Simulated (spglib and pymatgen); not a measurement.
# Lu7(TePd)2: one structure

The cell below is in an arbitrary setting: basis, origin, orientation and order of atoms are not standard.

```
CELL_PARAMETERS angstrom
     -2.12942     8.74447    -1.73365
    -11.76728    18.24559    -8.66891
     -4.93650     7.68875     0.72100
ATOMIC_POSITIONS crystal
  Lu 0.55218 0.54585 0.00816
  Lu 0.99036 0.48487 0.38536
  Lu 0.68530 0.20299 0.79842
  Lu 0.91974 0.17829 0.00816
  Lu 0.94766 0.94063 0.79842
  Lu 0.16609 0.57540 0.65162
  Lu 0.87967 0.86182 0.65162
  Pd 0.08601 0.31863 0.31477
  Pd 0.61235 0.79229 0.31477
  Te 0.30616 0.82697 0.04326
  Te 0.01716 0.22147 0.14876
```

### Question
What is the symmetry of this crystal? Give space group, standard cell and sites.

### Answer
Orthorhombic, point group mm2, Pearson symbol oI22; the primitive cell holds 11 atoms. Sites, in one of the equivalent choices of origin:

Space group Imm2 (No. 44); a = 3.8755 Å, b = 15.2072 Å, c = 9.4734 Å, α = 90.00°, β = 90.00°, γ = 90.00°

| atom | site | symmetry | x | y | z |
|---|---|---|---|---|---|
| Lu | 4d | m.. | 0.0000 | 0.3162 | 0.3746 |
| Lu | 2a | mm2 | 0.0000 | 0.0000 | 0.9974 |
| Lu | 4d | m.. | 0.0000 | 0.1312 | 0.5843 |
| Lu | 4d | m.. | 0.5000 | 0.1432 | 0.2311 |
| Te | 2a | mm2 | 0.0000 | 0.0000 | 0.3395 |
| Te | 2b | mm2 | 0.0000 | 0.5000 | 0.2340 |
| Pd | 4d | m.. | 0.0000 | 0.2368 | 0.0679 |

Structure: Materials Project mp-11753, relaxed with DFT. Analysis: spglib and pymatgen, 0.01 Å.
